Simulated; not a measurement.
# Gate voltage at the highest density: V2NCl2 MXene monolayer

A layer charged from one gate needs a voltage that grows with the carrier density; the slope is e over the total capacitance.

How it was computed: unnamed code, plane waves with PAW datasets (the program's set soft_2), PBE-D3(BJ); isolated slab, charged sheet 5 Å from the outer atoms behind model barriers, atoms held, Fermi-Dirac smearing of 0.05 eV. The voltage is that of the gate against the layer's Fermi level, from the uncharged case, which has no gap over 0.05 eV.

| run | added electrons (10¹³ per cm²) | gate voltage (V) |
| --- | --- | --- |
| run 1 | −1.00 | −0.77 |
| run 2 | −2.00 | −1.54 |
| run 3 | −4.00 | −3.08 |
| run 4 | −7.00 | −5.40 |
| run 5 | −11.00 | ? |

Q: Estimate the withheld value from the rows shown.

A least-squares line through the 4 rows shown has slope 0.7717 and intercept 0.0035; no row lies more than 0.01 V off it. The capacitance is 1.602/0.7717 = 2.08 µF/cm², against 1.77 µF/cm² for plates 5 Å apart in vacuum; it is the larger, as where the added charge has its centre outside the outer atoms (not examined here). At −11.00 it gives 0.7717 × (−11.00) + 0.0035 = −8.49 V, beyond the rows fitted. Rounding and scatter of the rows alone allow about ±0.012 V there.

The run itself gives −8.50 V: a miss of −0.01 V, or 0.1 % of the value. The line holds within the rounding of the rows.

Caveats: The gates are model sheets, not atoms, and low densities sample few k-points.

Measured cost of this study's runs, whether or not they are used above (PBE-D3(BJ), spin-polarised, V2NCl2, 5 atoms, cutoff 420 eV), all on 4 threads of Arm Neoverse V1, shared host:

| run | charge | k-mesh | wall time |
| --- | --- | --- | --- |
| cell relaxation | 0 | 12×12×1 | 90 s |
| SCF, bands and DOS | 0 | 42×42×1 | 21 min |
| SCF | +0.008749 | 42×42×1 | 7.5 min |
| SCF | +0.017498 | 42×42×1 | 6 min |
| SCF | +0.034995 | 42×42×1 | 5.6 min |
| SCF | +0.061241 | 42×42×1 | 4.7 min |
| SCF | +0.096236 | 42×42×1 | 4.8 min |
| SCF, bands and DOS | -0.017498 | 42×42×1 | 6.7 min |
| SCF, bands and DOS | -0.052493 | 42×42×1 | 5.3 min |
